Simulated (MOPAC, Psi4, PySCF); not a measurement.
Interaction energy of C3H6 ··· Na+ (SMILES C1CC1 and [Na+]) (charge +1), singlet. Monomers: optimised at B3LYP-D3(BJ) (def2-TZVP), held rigid. Orientation: lowest of the rigid-body minima from ten starts at GFN2-xTB (searched outside a hard wall at short contacts). Only R, the distance of the centres of mass, is varied, so the lowest point isn't the relaxed dimer. The shortest distances reach bonding range, where SAPT0 and rigid monomers are unreliable.

Geometry at R = 2.94 Å (first 9 atoms: monomer A):
```
10

C     -0.7645    -0.4075     0.0540
C      0.7312    -0.4592    -0.0888
C      0.0333     0.8667     0.0348
H     -1.3666    -0.6437    -0.8129
H     -1.1968    -0.7227     0.9940
H      1.1411    -0.7303    -1.0523
H      1.3109    -0.8093     0.7545
H      0.1406     1.4135     0.9618
H     -0.0291     1.4926    -0.8451
Na    -0.1117    -2.9318    -0.1137
```

- PM6, restricted, heats of formation (MOPAC)
- wB97X-D/def2-TZVP, counterpoise-corrected (Psi4)
- RKS-B3LYP/LANL2DZ = restricted B3LYP/LANL2DZ, with its core potentials past Ne, no counterpoise correction in PySCF
- SCS-MP2/aug-cc-pVDZ = DF-SCS-MP2/aug-cc-pVDZ, all electrons correlated, counterpoise-corrected (Psi4)
- RKS-B3LYP/6-311+G** = restricted B3LYP/6-311+G**, spherical d, no counterpoise correction run with PySCF

Interaction energies in kcal/mol (negative: bound); R is the distance of the centres of mass, d the C2···Na10 distance.

```json
[
 {"R / Å": "2.56", "d / Å": "2.25", "PM6": "3.72", "wB97X-D/def2-TZVP": "-8.13", "RKS-B3LYP/LANL2DZ": "-4.68", "SCS-MP2/aug-cc-pVDZ": "-4.10", "RKS-B3LYP/6-311+G**": "-8.19"},
 {"R / Å": "2.71", "d / Å": "2.39", "PM6": "0.54", "wB97X-D/def2-TZVP": "-12.52", "RKS-B3LYP/LANL2DZ": "-9.72", "SCS-MP2/aug-cc-pVDZ": "-9.32", "RKS-B3LYP/6-311+G**": "-12.28"},
 {"R / Å": "2.94", "d / Å": "2.61", "PM6": "-1.80", "wB97X-D/def2-TZVP": "-14.52", "RKS-B3LYP/LANL2DZ": "-12.37", "SCS-MP2/aug-cc-pVDZ": "-12.08", "RKS-B3LYP/6-311+G**": "-13.81"},
 {"R / Å": "3.14", "d / Å": "2.80", "PM6": "-2.12", "wB97X-D/def2-TZVP": "-13.99", "RKS-B3LYP/LANL2DZ": "-12.26", "SCS-MP2/aug-cc-pVDZ": "-11.92", "RKS-B3LYP/6-311+G**": "-13.00"},
 {"R / Å": "3.37", "d / Å": "3.03", "PM6": "-1.35", "wB97X-D/def2-TZVP": "-12.38", "RKS-B3LYP/LANL2DZ": "-11.01", "SCS-MP2/aug-cc-pVDZ": "-10.61", "RKS-B3LYP/6-311+G**": "-11.22"},
 {"R / Å": "3.65", "d / Å": "3.30", "PM6": "0.10", "wB97X-D/def2-TZVP": "-10.00", "RKS-B3LYP/LANL2DZ": "-9.04", "SCS-MP2/aug-cc-pVDZ": "-8.63", "RKS-B3LYP/6-311+G**": "-8.91"},
 {"R / Å": "3.97", "d / Å": "3.61", "PM6": "1.26", "wB97X-D/def2-TZVP": "-7.52", "RKS-B3LYP/LANL2DZ": "-6.97", "SCS-MP2/aug-cc-pVDZ": "-6.59", "RKS-B3LYP/6-311+G**": "-6.68"},
 {"R / Å": "4.44", "d / Å": "4.07", "PM6": "1.22", "wB97X-D/def2-TZVP": "-4.88", "RKS-B3LYP/LANL2DZ": "-4.70", "SCS-MP2/aug-cc-pVDZ": "-4.40", "RKS-B3LYP/6-311+G**": "-4.38"},
 {"R / Å": "5.12", "d / Å": "4.74", "PM6": "-0.35", "wB97X-D/def2-TZVP": "-2.73", "RKS-B3LYP/LANL2DZ": "-2.75", "SCS-MP2/aug-cc-pVDZ": "-2.55", "RKS-B3LYP/6-311+G**": "-2.51"},
 {"R / Å": "6.14", "d / Å": "5.75", "PM6": "-0.64", "wB97X-D/def2-TZVP": "-1.32", "RKS-B3LYP/LANL2DZ": "-1.38", "SCS-MP2/aug-cc-pVDZ": "-1.26", "RKS-B3LYP/6-311+G**": "-1.25"},
 {"R / Å": "7.42", "d / Å": "7.02", "PM6": "-0.24", "wB97X-D/def2-TZVP": "-0.64", "RKS-B3LYP/LANL2DZ": "-0.66", "SCS-MP2/aug-cc-pVDZ": "-0.62", "RKS-B3LYP/6-311+G**": "-0.62"}
]
```

Lowest grid point: PM6 -2.12 kcal/mol at R = 3.14 Å; wB97X-D/def2-TZVP -14.52 kcal/mol at R = 2.94 Å; RKS-B3LYP/LANL2DZ -12.37 kcal/mol at R = 2.94 Å; SCS-MP2/aug-cc-pVDZ -12.08 kcal/mol at R = 2.94 Å; RKS-B3LYP/6-311+G** -13.81 kcal/mol at R = 2.94 Å.
